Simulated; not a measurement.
# A bimetallic surface: Mg on Al(100), three quarters in the top layer, both faces, part 2 of 5

Aim: core-level shifts, shell centres and work function of Mg on Al(100), three quarters in the top layer, both faces.

DFT, PBE, plane-wave PAW, default files, scalar-relativistic.

So far, work function, upper face (eV): step 2 (the clean face) 4.29.

## (3) Relaxation

System of this step: Mg3Al7. The cell holds 20 atoms: 6 Mg and 14 Al. Cell: a = 5.713 Å, b = 5.713 Å, c = 22.080 Å, α = 90.0°, β = 90.0°, γ = 90.0°. It derives from Al. How the cell was made: overlayer; added: Mg; how: three quarters in the top layer, both faces. Regions: L1, 4 atoms (1 Al and 3 Mg); L2, 4 atoms (4 Al); L3, 4 atoms (4 Al); rest, 8 atoms (5 Al and 3 Mg). Vacuum lies along c.

The cut or typed positions aren't at rest, and spectra shift with geometry, so the relaxation comes first. 4 atoms are held to stand for the bulk.

The input, input.yaml:

```yaml
crystal:
  lattice:
    - [5.713422792, 0.0, 0.0]
    - [0.0, 5.713422792, 0.0]
    - [0.0, 0.0, 22.08]
  atoms:
    - { symbol: Mg, position: [0.0, 0.0, 0.682971014] }
    - { symbol: Mg, position: [0.5, 0.0, 0.682971014] }
    - { symbol: Mg, position: [0.0, 0.5, 0.682971014] }
    - { symbol: Al, position: [0.5, 0.5, 0.682971014] }
    - { symbol: Al, position: [0.25, 0.25, 0.591485507] }
    - { symbol: Al, position: [0.75, 0.25, 0.591485507] }
    - { symbol: Al, position: [0.25, 0.75, 0.591485507] }
    - { symbol: Al, position: [0.75, 0.75, 0.591485507] }
    - { symbol: Al, position: [0.0, 0.0, 0.5] }
    - { symbol: Al, position: [0.5, 0.0, 0.5] }
    - { symbol: Al, position: [0.0, 0.5, 0.5] }
    - { symbol: Al, position: [0.5, 0.5, 0.5] }
    - { symbol: Al, position: [0.25, 0.25, 0.408514493] }
    - { symbol: Al, position: [0.75, 0.25, 0.408514493] }
    - { symbol: Al, position: [0.25, 0.75, 0.408514493] }
    - { symbol: Al, position: [0.75, 0.75, 0.408514493] }
    - { symbol: Mg, position: [0.0, 0.0, 0.317028986] }
    - { symbol: Mg, position: [0.5, 0.0, 0.317028986] }
    - { symbol: Mg, position: [0.0, 0.5, 0.317028986] }
    - { symbol: Al, position: [0.5, 0.5, 0.317028986] }
kpoints:
  mp_grid: { grid: [6, 6, 1] }
scf:
  occupations: { method: fermi_dirac, width: 0.05 }
  n_extra_bands: 16
hamiltonian:
  xc: pbe
  pseudopotentials: { kind: paw }
output:
  forces: true
  write_potential: true
  volumetric_format: []
relax:
  f_tol: 0.03
  max_steps: 45
  constraints: [{ sites: [8, 9, 10, 11] }]
```

Started as:

```bash
dft run input.yaml --threads 4 --pin off --max-ram 12288MiB --backend cpu --events-out ev --progress --plain --runs-dir out
```

Numbers of over 12 decimals in the logs are rounded to 6 here.

The program printed:

```text
[...]
Crystal: 20 atoms, lattice volume = 720.762 Å³
Basis set: ecut = 420 eV, 14181 PW (Γ), exchange–correlation on 80×80×300 points (8 copies of the dense FFT grid, shifted against one another)
Bands: 67, of which v1, the nominal top of the filled ones, is band 51 counted from 1 (50 counted from 0)
Symmetry: 16 space group operations
[...]
k-points: 10 of 36
[...]
SCF iter   1: F=—  HF=-19064.064196 eV  |F-HF|=—  |Δ(HF+E_count)|=         —  Δρ=1.96e-3  dr2=6.25e-1  ethr=1.77e-3  ⟨swp⟩=12.0  Hψ=3700  notcnv=0  defer=5
[...]
SCF iter   6: F=-19064.030400 eV  HF=-19064.030400 eV  |F-HF|=1.25e-7  |Δ(HF+E_count)|=   4.29e-7  Δρ=4.51e-6  dr2=3.41e-7  ethr=1.49e-8  ⟨swp⟩=10.9  Hψ=5420  notcnv=0
SCF 1 converged in 6 iterations: F = -19064.030400 eV  dr2 = 3.41e-7
[...]
relax step   1: F+E_penalty+E_count = -19064.03040019 eV  Δ(F+E_penalty+E_count) = +0.000e0 eV  max|allowed force component| = 7.084e-1 eV/Å  Δτ_max = 0.0000 Å  (6 SCF iters, dr2 threshold 2.25e-5 eV, accepted)
[...]
SCF iter   5: F=-19064.456264 eV  HF=-19064.456269 eV  |F-HF|=5.64e-6  |Δ(HF+E_count)|=   2.87e-5  Δρ=2.00e-5  dr2=1.24e-5  ethr=3.08e-8  ⟨swp⟩=11.5  Hψ=5971  notcnv=0
SCF 2 converged in 5 iterations: F = -19064.456264 eV  dr2 = 1.24e-5
relax step   2: F+E_penalty+E_count = -19064.45626375 eV  Δ(F+E_penalty+E_count) = -4.259e-1 eV  max|allowed force component| = 1.797e-1 eV/Å  Δτ_max = 0.1983 Å  (5 SCF iters, dr2 threshold 3.14e-5 eV, accepted)
SCF iter   1: F=—  HF=-19064.500280 eV  |F-HF|=—  |Δ(HF+E_count)|=         —  Δρ=8.80e-4  dr2=2.97e-2  ethr=4.56e-4  ⟨swp⟩=4.5  Hψ=1778  notcnv=0  defer=29
[...]
SCF iter   5: F=-19064.498661 eV  HF=-19064.498661 eV  |F-HF|=2.34e-7  |Δ(HF+E_count)|=   1.02e-6  Δρ=8.24e-6  dr2=1.31e-6  ethr=1.98e-9  ⟨swp⟩=12.8  Hψ=5801  notcnv=0
SCF 3 converged in 5 iterations: F = -19064.498661 eV  dr2 = 1.31e-6
  Residual-converged pass: ⟨swp⟩=1.0  Hψ=710  notcnv=0  max |occ|·‖R‖ = 7.0e-9 eV (tolerance 1.0e-8 eV)  dr2=1.31e-6  dr2_onsite=2.25e-8  max |Δocc| = 1.3e-10
relax step   3: F+E_penalty+E_count = -19064.49866054 eV  Δ(F+E_penalty+E_count) = -4.240e-2 eV  max|allowed force component| = 5.686e-2 eV/Å  Δτ_max = 0.0713 Å  (5 SCF iters, dr2 threshold 2.02e-6 eV, accepted)
SCF iter   1: F=—  HF=-19064.505607 eV  |F-HF|=—  |Δ(HF+E_count)|=         —  Δρ=4.37e-4  dr2=2.65e-3  ethr=7.91e-5  ⟨swp⟩=4.9  Hψ=1646  notcnv=0  defer=31
[...]
SCF iter   6: F=-19064.506072 eV  HF=-19064.506072 eV  |F-HF|=1.80e-9  |Δ(HF+E_count)|=   3.94e-8  Δρ=7.14e-7  dr2=7.80e-9  ethr=9.80e-11  ⟨swp⟩=10.8  Hψ=4627  notcnv=0
SCF 4 converged in 6 iterations: F = -19064.506072 eV  dr2 = 7.80e-9
relax step   4: F+E_penalty+E_count = -19064.50607188 eV  Δ(F+E_penalty+E_count) = -7.411e-3 eV  max|allowed force component| = 2.380e-2 eV/Å  Δτ_max = 0.0379 Å  (6 SCF iters, accepted)
NSCF: frozen V_eff on 10 k-points
[...]
SCF converged after 6 iterations
Free energy (F): -19064.506072 eV
[...]
Internal energy: -19064.446697 eV  (E = F + TS)
E sigma→0 (E₀):  -19064.476384 eV
Entropy (-TS):   -0.059375 eV (-2.969 meV/atom)
Fermi energy:    1.776711 eV
[...]
--- Forces (eV/Å), atoms counted from 1 ---
  atom   1  Mg     0.00000000     0.00000000    -0.02379678
  atom   2  Mg    -0.00000000     0.00000000     0.01038314
  atom   3  Mg     0.00000000     0.00000000     0.01038314
  atom   4  Al    -0.00000000     0.00000000     0.01075867
  atom   5  Al     0.00168113     0.00168113     0.00259509
  atom   6  Al    -0.00168113     0.00168113     0.00259509
  atom   7  Al     0.00168113    -0.00168113     0.00259509
  atom   8  Al    -0.00168113    -0.00168113     0.00259509
  atom   9  Al    -0.00000000     0.00000000     0.00000000
  atom  10  Al    -0.00000000     0.00000000     0.00000000
  atom  11  Al     0.00000000    -0.00000000     0.00000000
  atom  12  Al     0.00000000     0.00000000     0.00000000
  atom  13  Al     0.00168113     0.00168113    -0.00259509
  atom  14  Al    -0.00168113     0.00168113    -0.00259509
  atom  15  Al     0.00168113    -0.00168113    -0.00259509
  atom  16  Al    -0.00168113    -0.00168113    -0.00259509
  atom  17  Mg     0.00000000     0.00000000     0.02379678
  atom  18  Mg    -0.00000000     0.00000000    -0.01038314
  atom  19  Mg     0.00000000     0.00000000    -0.01038314
  atom  20  Al    -0.00000000     0.00000000    -0.01075867
  max |Σ_I F_I| component: 5.20e-18 eV/Å
--- Band table (eV; the first three rows and the last of 10) ---
  k-point 0: bands = [... 47 lower, 0.6620, 0.9164, 0.9164, 0.9410, 1.3604, 2.1115, 2.3051, 2.3699, ... 12 higher]
  k-point 1: bands = [... 47 lower, 0.6413, 0.9481, 1.4073, 1.5752, 1.7128, 1.9188, 2.0945, 2.2871, ... 12 higher]
  k-point 2: bands = [... 47 lower, 0.5655, 0.9394, 1.2091, 1.3605, 1.9722, 2.2818, 2.3523, 2.7450, ... 12 higher]
  k-point 9: bands = [... 47 lower, 1.5362, 1.7463, 2.3150, 2.3167, 2.3167, 2.7149, 2.7149, 2.8973, ... 12 higher]
--- Relaxed structure (4 steps of the walk, 4 accepted, 0 SCFs on fresh bases) ---
  F+E_penalty+E_count = -19064.50607188 eV   max|allowed force component| = 2.380e-2 eV/Å
  atoms:
    - { symbol: Mg, position: [0, 0, 0.690204] }
    - { symbol: Mg, position: [0.500000, 0, 0.696895] }
    - { symbol: Mg, position: [0, 0.500000, 0.696895] }
    - { symbol: Al, position: [0.500000, 0.500000, 0.679599] }
    - { symbol: Al, position: [0.249918, 0.249918, 0.590705] }
    - { symbol: Al, position: [0.750082, 0.249918, 0.590705] }
    - { symbol: Al, position: [0.249918, 0.750082, 0.590705] }
    - { symbol: Al, position: [0.750082, 0.750082, 0.590705] }
    - { symbol: Al, position: [0.0, 0.0, 0.500000] }
    - { symbol: Al, position: [0.500000, 0.0, 0.500000] }
    - { symbol: Al, position: [0.0, 0.500000, 0.500000] }
    - { symbol: Al, position: [0.500000, 0.500000, 0.500000] }
    - { symbol: Al, position: [0.249918, 0.249918, 0.409295] }
    - { symbol: Al, position: [0.750082, 0.249918, 0.409295] }
    - { symbol: Al, position: [0.249918, 0.750082, 0.409295] }
    - { symbol: Al, position: [0.750082, 0.750082, 0.409295] }
    - { symbol: Mg, position: [0, 0, 0.309796] }
    - { symbol: Mg, position: [0.500000, 0, 0.303105] }
    - { symbol: Mg, position: [0, 0.500000, 0.303105] }
    - { symbol: Al, position: [0.500000, 0.500000, 0.320401] }
```

It took 13 s on 4 threads of AMD EPYC 9R45, shared host; peak memory 1.6 GiB; 50 s of CPU time.

Step by step:

```
step  energy less that of the first step (eV)  largest force component (eV/Å)
   1                                   0.0000                          0.7084
   2                                  -0.4259                          0.1797
   3                                  -0.4683                          0.0569
   4                                  -0.4757                          0.0238
```

Forces are held to the 16 operations that the run works with; a distortion that breaks them can't arise in this run.

The atoms that moved most (Å):

```csv
atom,dx,dy,dz,length
Mg19,0.000,0.000,-0.307,0.307
Mg18,0.000,0.000,-0.307,0.307
Mg2,0.000,0.000,0.307,0.307
Mg3,0.000,0.000,0.307,0.307
Mg1,0.000,0.000,0.160,0.160
Mg17,0.000,0.000,-0.160,0.160
Al4,0.000,0.000,-0.074,0.074
Al20,0.000,0.000,0.074,0.074
```

Numbers from this step:

| Quantity | Value |
| --- | --- |
| free energy | -19064.5061 eV |
| energy at zero smearing | -19064.4764 eV |
| smearing term TS | 0.05938 eV |
| Fermi energy | 1.777 eV |
| work function, upper face | 3.816 eV |
| work function, lower face | 3.816 eV |

The relaxation ends 24 meV an atom lower, with a largest force component of 0.024 eV/Å on the free atoms. For the work function, upper face, step 2 gave 4.29 eV; this run, with 20 atoms, gives 3.82 eV (-11 %).

## (4) Bands by layer

The main run: bands along the zone's path, each state's share in the top and middle regions, the DOS and the planar potential. The cell holds 4 small cells, so the bands are unfolded.

The input, input.yaml:

```yaml
crystal:
  lattice:
    - [5.713422792, 0.0, 0.0]
    - [0.0, 5.713422792, 0.0]
    - [0.0, 0.0, 22.08]
  atoms:
    - { symbol: Mg, position: [0.0, 0.0, 0.6902040039] }
    - { symbol: Mg, position: [0.5, 0.0, 0.6968947315] }
    - { symbol: Mg, position: [0.0, 0.5, 0.6968947315] }
    - { symbol: Al, position: [0.5, 0.5, 0.6795991317] }
    - { symbol: Al, position: [0.2499184293, 0.2499184293, 0.590704513] }
    - { symbol: Al, position: [0.7500815707, 0.2499184293, 0.590704513] }
    - { symbol: Al, position: [0.2499184293, 0.7500815707, 0.590704513] }
    - { symbol: Al, position: [0.7500815707, 0.7500815707, 0.590704513] }
    - { symbol: Al, position: [0.0, 0.0, 0.5] }
    - { symbol: Al, position: [0.5, 0.0, 0.5] }
    - { symbol: Al, position: [0.0, 0.5, 0.5] }
    - { symbol: Al, position: [0.5, 0.5, 0.5] }
    - { symbol: Al, position: [0.2499184293, 0.2499184293, 0.409295487] }
    - { symbol: Al, position: [0.7500815707, 0.2499184293, 0.409295487] }
    - { symbol: Al, position: [0.2499184293, 0.7500815707, 0.409295487] }
    - { symbol: Al, position: [0.7500815707, 0.7500815707, 0.409295487] }
    - { symbol: Mg, position: [0.0, 0.0, 0.3097959961] }
    - { symbol: Mg, position: [0.5, 0.0, 0.3031052685] }
    - { symbol: Mg, position: [0.0, 0.5, 0.3031052685] }
    - { symbol: Al, position: [0.5, 0.5, 0.3204008683] }
kpoints:
  mp_grid: { grid: [8, 8, 1] }
scf:
  occupations: { method: fermi_dirac, width: 0.05 }
  n_extra_bands: 21
hamiltonian:
  xc: pbe
  pseudopotentials: { kind: paw }
output:
  forces: true
  write_potential: true
  volumetric_format: []
  efg: { contact_densities: true }
  dos:
    projected:
      site_lists:
        layer_1: [3, 2, 1, 0]
        layer_2: [4, 5, 6, 7]
        layer_3: [8, 9, 10, 11]
        other_layers: [12, 13, 14, 15, 16, 17, 18, 19]
    de: 0.05
    e_range: [-30, 12]
    method: { smearing: { sigma: 0.15, scheme: gaussian } }
  eigenstates:
    kpoints:
      - [0.0, 0.0, 0.0]
      - [-0.07142857, -0.07142857, 0.0]
      - [-0.14285714, -0.14285714, 0.0]
      - [-0.21428571, -0.21428571, 0.0]
      - [-0.28571429, -0.28571429, 0.0]
      - [-0.35714286, -0.35714286, 0.0]
      # [... 24 more points ...]
      - [0.0, -0.2, 0.0]
      - [0.0, -0.1, 0.0]
    e_range: [-8.0, 4.0]
    unfold:
      supercell_matrix: [[2, 0, 0], [0, 2, 0], [0, 0, 1]]
      layers:
        axis: 3
        edges: [0.136109, 0.431971, 0.432071, 0.567927, 0.568027, 0.878052]
```

The program printed:

```text
[...]
Crystal: 20 atoms, lattice volume = 720.762 Å³
Basis set: ecut = 420 eV, 14181 PW (Γ), exchange–correlation on 80×80×300 points (8 copies of the dense FFT grid, shifted against one another)
Bands: 72, of which v1, the nominal top of the filled ones, is band 51 counted from 1 (50 counted from 0)
Symmetry: 16 space group operations
[...]
k-points: 15 of 64
[...]
SCF iter   1: F=—  HF=-19064.418317 eV  |F-HF|=—  |Δ(HF+E_count)|=         —  Δρ=1.37e-3  dr2=2.29e-1  ethr=1.77e-3  ⟨swp⟩=10.9  Hψ=5985  notcnv=0  defer=44
[...]
SCF iter   6: F=-19064.407036 eV  HF=-19064.407036 eV  |F-HF|=2.30e-9  |Δ(HF+E_count)|=   5.71e-7  Δρ=1.81e-6  dr2=5.32e-8  ethr=9.80e-11  ⟨swp⟩=33.8  Hψ=10270  notcnv=0
the search or the solves at the SCF's close seem to have found levels that the self-consistency loop had missed (the run counts 1). By its estimate they hold under 1e-12 electrons; where the run keeps them, the occupations were computed again with them
SCF 1 converged in 6 iterations: F = -19064.407036 eV  dr2 = 5.32e-8
[...]
SCF converged after 6 iterations
Free energy (F): -19064.407036 eV
[...]
Internal energy: -19064.333898 eV  (E = F + TS)
E sigma→0 (E₀):  -19064.370467 eV
Entropy (-TS):   -0.073138 eV (-3.657 meV/atom)
Fermi energy:    1.773254 eV
[...]
--- Forces (eV/Å), atoms counted from 1 ---
  atom   1  Mg     0.00000000     0.00000000    -0.00672536
  atom   2  Mg     0.00000000     0.00000000     0.00235589
  atom   3  Mg     0.00000000     0.00000000     0.00235589
  atom   4  Al    -0.00000000     0.00000000     0.02647972
  atom   5  Al     0.01290047     0.01290047     0.04922361
  atom   6  Al    -0.01290047     0.01290047     0.04922361
  atom   7  Al     0.01290047    -0.01290047     0.04922361
  atom   8  Al    -0.01290047    -0.01290047     0.04922361
  atom   9  Al     0.00000000     0.00000000     0.00000000
  atom  10  Al     0.00000000     0.00000000     0.00000000
  atom  11  Al     0.00000000    -0.00000000     0.00000000
  atom  12  Al     0.00000000     0.00000000     0.00000000
  atom  13  Al     0.01290047     0.01290047    -0.04922361
  atom  14  Al    -0.01290047     0.01290047    -0.04922361
  atom  15  Al     0.01290047    -0.01290047    -0.04922361
  atom  16  Al    -0.01290047    -0.01290047    -0.04922361
  atom  17  Mg     0.00000000     0.00000000     0.00672536
  atom  18  Mg     0.00000000     0.00000000    -0.00235589
  atom  19  Mg     0.00000000     0.00000000    -0.00235589
  atom  20  Al    -0.00000000     0.00000000    -0.02647972
  max |Σ_I F_I| component: 2.43e-17 eV/Å
[...]
atom   1  Mg V_zz =    +0.626718   η = 0.0000   by run symmetry: allowed
            electrostatic potential = -1095.734923 V   contact ρ = 7802.501156 e/Å³
  atom   2  Mg V_zz =    +1.040957   η = 0.2452   by run symmetry: allowed
            electrostatic potential = -1095.357847 V   contact ρ = 7801.633224 e/Å³
  atom   3  Mg V_zz =    +1.040957   η = 0.2452   by run symmetry: allowed
            electrostatic potential = -1095.357847 V   contact ρ = 7801.633224 e/Å³
  atom   4  Al V_zz =    +0.053793   η = 0.0000   by run symmetry: allowed
            electrostatic potential = -1222.307031 V   contact ρ = 10089.925186 e/Å³
  atom   5  Al V_zz =    -0.296057   η = 0.5313   by run symmetry: allowed
            electrostatic potential = -1222.143737 V   contact ρ = 10087.250200 e/Å³
  atom   6  Al V_zz =    -0.296057   η = 0.5313   by run symmetry: allowed
            electrostatic potential = -1222.143737 V   contact ρ = 10087.250200 e/Å³
  atom   7  Al V_zz =    -0.296057   η = 0.5313   by run symmetry: allowed
            electrostatic potential = -1222.143737 V   contact ρ = 10087.250200 e/Å³
  atom   8  Al V_zz =    -0.296057   η = 0.5313   by run symmetry: allowed
            electrostatic potential = -1222.143737 V   contact ρ = 10087.250200 e/Å³
  atom   9  Al V_zz =    +0.381128   η = 0.0000   by run symmetry: allowed
            electrostatic potential = -1222.097730 V   contact ρ = 10087.559760 e/Å³
  atom  10  Al V_zz =    +0.195582   η = 0.0514   by run symmetry: allowed
            electrostatic potential = -1222.074842 V   contact ρ = 10087.141980 e/Å³
  atom  11  Al V_zz =    +0.195582   η = 0.0514   by run symmetry: allowed
            electrostatic potential = -1222.074842 V   contact ρ = 10087.141980 e/Å³
  atom  12  Al V_zz =    -0.132063   η = 0.0000   by run symmetry: allowed
            electrostatic potential = -1222.119607 V   contact ρ = 10087.222266 e/Å³
  atom  13  Al V_zz =    -0.296057   η = 0.5313   by run symmetry: allowed
            electrostatic potential = -1222.143737 V   contact ρ = 10087.250200 e/Å³
  atom  14  Al V_zz =    -0.296057   η = 0.5313   by run symmetry: allowed
            electrostatic potential = -1222.143737 V   contact ρ = 10087.250200 e/Å³
  atom  15  Al V_zz =    -0.296057   η = 0.5313   by run symmetry: allowed
            electrostatic potential = -1222.143737 V   contact ρ = 10087.250200 e/Å³
  atom  16  Al V_zz =    -0.296057   η = 0.5313   by run symmetry: allowed
            electrostatic potential = -1222.143737 V   contact ρ = 10087.250200 e/Å³
  atom  17  Mg V_zz =    +0.626718   η = 0.0000   by run symmetry: allowed
            electrostatic potential = -1095.734923 V   contact ρ = 7802.501156 e/Å³
  atom  18  Mg V_zz =    +1.040957   η = 0.2452   by run symmetry: allowed
            electrostatic potential = -1095.357847 V   contact ρ = 7801.633224 e/Å³
  atom  19  Mg V_zz =    +1.040957   η = 0.2452   by run symmetry: allowed
            electrostatic potential = -1095.357847 V   contact ρ = 7801.633224 e/Å³
  atom  20  Al V_zz =    +0.053793   η = 0.0000   by run symmetry: allowed
            electrostatic potential = -1222.307031 V   contact ρ = 10089.925186 e/Å³
--- Band table (eV; the first three rows and the last of 15) ---
  k-point 0: bands = [... 47 lower, 0.6394, 0.9058, 0.9058, 0.9347, 1.3562, 2.1000, 2.3059, 2.3641, ... 17 higher]
  k-point 1: bands = [... 47 lower, 0.6270, 0.8569, 1.3234, 1.5518, 1.6861, 1.8543, 1.9398, 2.2940, ... 17 higher]
  k-point 2: bands = [... 47 lower, 0.8645, 1.0341, 1.1269, 1.4192, 1.6547, 2.4351, 2.5027, 2.7039, ... 17 higher]
  k-point 14: bands = [... 47 lower, 1.5202, 1.7467, 2.3107, 2.3135, 2.3135, 2.7046, 2.7046, 2.8834, ... 17 higher]
```

The job ended after 16 s (4 threads; peak memory 2 GiB).

This step gave:

```
free energy                                    : -19064.4070 eV
energy at zero smearing                        : -19064.3705 eV
smearing term TS                               : 0.07314 eV
Fermi energy                                   : 1.773 eV
share of occupied states in no projected shell : 0.0317 of the occupied states in the window
DOS at the Fermi level                         : 8.564 states/eV/cell
work function, upper face                      : 3.826 eV
work function, lower face                      : 3.826 eV
```

A(k,E), total over k along the path and E. Zero: Fermi level.

Ten even steps from '0' (0.02 eV⁻¹) to '9' (4.47 eV⁻¹), each cell a mean:
```
21566114432532223212412033453169302
53762133141101111112200133211371355
16232631535000000352020411013421651
43447323212321112310211122453107524
75732154020012221012105134310025377
75311442300000000021041110000141767
25134513200000000001421411012311432
53574142120000000005314011234213365
95513222112100000122132124431123159
23123300100122222200330232112230232
33341200210001110001311321122201413
42302020012000000021003112223115144
03101002001221112210043033321151220
00020200000012221000130411002411400
00200021100000000001203211244115000
00002011021000000001003045531150000
00020101102210000121020321112510000
00000200000011112100200311245100000
00002020110001110001001155520000000
00000102012000000011001111000000000
00000201001211012210020200000000000
00000020200012221000202000000000000
```
Columns: k along the path (Å⁻¹) from 0 to 3.75; rows upwards: E (eV) from -7.7 to 3.07.

A(k,E), top over k along the path and E. Zero: Fermi level.

Ten even steps from '0' (0.01 eV⁻¹) to '9' (1.78 eV⁻¹), each cell a mean:
```
21555113322332223212413033453159302
53742132130001111112200133211351255
16232630433000000252020411014411551
43347322211321112310211132463104514
75532143010012221002104134310024277
65311432200000000011041111000131466
14133412200000000001321411002311321
32452031120000000003314011233212333
64413112112100000121132123321123046
23021201100122222200230232002230232
12230100210001110002211321122201411
21202020012000000021003112223115022
01101002001321112310023033321151110
00020200000012221000120411002410200
00100020100000000001201211144102000
00002011021000000000003045530020000
00010101102210000121020221001200000
00000200000011112100200200122000000
00001020110001110001001122210000000
00000001012000000011001000000000000
00000101001211012210020100000000000
00000010200012221000201000000000000
```
Columns: k along the path (Å⁻¹) from 0 to 3.75; rows upwards: E (eV) from -7.7 to 3.07.

(Continued in part 3 of 5.)

[Logs are printed without paths, hosts, clocks, repeated set-up lines and the standing remarks that a program may print on its own settings, such as how far it seeks lower states.]

[Hosts, paths, dates, database ids (printed as entryN), source tags and the programs' standing remarks are cut or masked in the printed files.]

[Maps of the electrostatic potential energy from the program leave out the sawtooth potential of an applied field or a dipole correction, so their vacuum need not be flat; work functions include it.]
